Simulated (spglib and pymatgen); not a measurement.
Space group P6₃/mmc (No. 194); a = 5.5078 Å, b = 5.5078 Å, c = 8.9048 Å, α = 90.00°, β = 90.00°, γ = 120.00°

```csv
atom,site,symmetry,x,y,z
Nd,4f,3m.,0.3333,0.6667,0.0625
Re,2a,-3m.,0.0000,0.0000,0.0000
Re,6h,mm2,0.3398,0.1699,0.2500
```

### Question
Compute the powder pattern for Cu Kα radiation (λ = 1.54184 Å).

### Answer
Simulated powder pattern, Cu Kα, λ = 1.54184 Å (kinematic, ideal powder, no thermal factors, no anomalous dispersion; the 30 strongest lines at most, above 1 %, up to 2θ = 90°):

```json
[
 {"2θ (°)": "18.60", "d (Å)": "4.770", "I/Imax (%)": "13", "hkl": "(1 0 -1 0)"},
 {"2θ (°)": "19.94", "d (Å)": "4.452", "I/Imax (%)": "7.2", "hkl": "(0002)"},
 {"2θ (°)": "21.13", "d (Å)": "4.205", "I/Imax (%)": "7.2", "hkl": "(1 0 -1 1)"},
 {"2θ (°)": "32.51", "d (Å)": "2.754", "I/Imax (%)": "20", "hkl": "(1 1 -2 0)"},
 {"2θ (°)": "35.62", "d (Å)": "2.520", "I/Imax (%)": "59", "hkl": "(1 0 -1 3)"},
 {"2θ (°)": "37.72", "d (Å)": "2.385", "I/Imax (%)": "8.9", "hkl": "(2 0 -2 0)"},
 {"2θ (°)": "38.44", "d (Å)": "2.342", "I/Imax (%)": "100", "hkl": "(1 1 -2 2)"},
 {"2θ (°)": "39.10", "d (Å)": "2.304", "I/Imax (%)": "97", "hkl": "(2 0 -2 1)"},
 {"2θ (°)": "40.52", "d (Å)": "2.226", "I/Imax (%)": "24", "hkl": "(0004)"},
 {"2θ (°)": "43.02", "d (Å)": "2.102", "I/Imax (%)": "30", "hkl": "(2 0 -2 2)"},
 {"2θ (°)": "44.93", "d (Å)": "2.017", "I/Imax (%)": "14", "hkl": "(1 0 -1 4)"},
 {"2θ (°)": "49.00", "d (Å)": "1.859", "I/Imax (%)": "10", "hkl": "(2 0 -2 3)"},
 {"2θ (°)": "50.63", "d (Å)": "1.803", "I/Imax (%)": "3.8", "hkl": "(2 1 -3 0)"},
 {"2θ (°)": "58.01", "d (Å)": "1.590", "I/Imax (%)": "3.6", "hkl": "(3 0 -3 0)"},
 {"2θ (°)": "60.04", "d (Å)": "1.541", "I/Imax (%)": "23", "hkl": "(2 1 -3 3)"},
 {"2θ (°)": "61.98", "d (Å)": "1.497", "I/Imax (%)": "25", "hkl": "(3 0 -3 2)"},
 {"2θ (°)": "62.59", "d (Å)": "1.484", "I/Imax (%)": "4.1", "hkl": "(0006)"},
 {"2θ (°)": "65.40", "d (Å)": "1.427", "I/Imax (%)": "33", "hkl": "(2 0 -2 5)"},
 {"2θ (°)": "65.91", "d (Å)": "1.417", "I/Imax (%)": "2.7", "hkl": "(1 0 -1 6)"},
 {"2θ (°)": "66.77", "d (Å)": "1.401", "I/Imax (%)": "12", "hkl": "(2 1 -3 4)"},
 {"2θ (°)": "68.09", "d (Å)": "1.377", "I/Imax (%)": "31", "hkl": "(2 2 -4 0)"},
 {"2θ (°)": "75.44", "d (Å)": "1.260", "I/Imax (%)": "14", "hkl": "(2 0 -2 6)"},
 {"2θ (°)": "77.69", "d (Å)": "1.229", "I/Imax (%)": "2.8", "hkl": "(1 0 -1 7)"},
 {"2θ (°)": "79.28", "d (Å)": "1.208", "I/Imax (%)": "12", "hkl": "(3 1 -4 3)"},
 {"2θ (°)": "81.42", "d (Å)": "1.182", "I/Imax (%)": "12", "hkl": "(4 0 -4 1)"},
 {"2θ (°)": "82.34", "d (Å)": "1.171", "I/Imax (%)": "20", "hkl": "(2 2 -4 4)"},
 {"2θ (°)": "84.02", "d (Å)": "1.152", "I/Imax (%)": "4.6", "hkl": "(4 0 -4 2)"},
 {"2θ (°)": "85.35", "d (Å)": "1.137", "I/Imax (%)": "4.7", "hkl": "(3 1 -4 4)"},
 {"2θ (°)": "86.76", "d (Å)": "1.122", "I/Imax (%)": "5.0", "hkl": "(2 0 -2 7)"},
 {"2θ (°)": "88.33", "d (Å)": "1.107", "I/Imax (%)": "2.1", "hkl": "(4 0 -4 3)"}
]
```

The structure is the DFT-relaxed one (GGA, GGA+U or r2SCAN) of Materials Project entry mp-1102378. By spglib and pymatgen, symprec 0.01 Å.
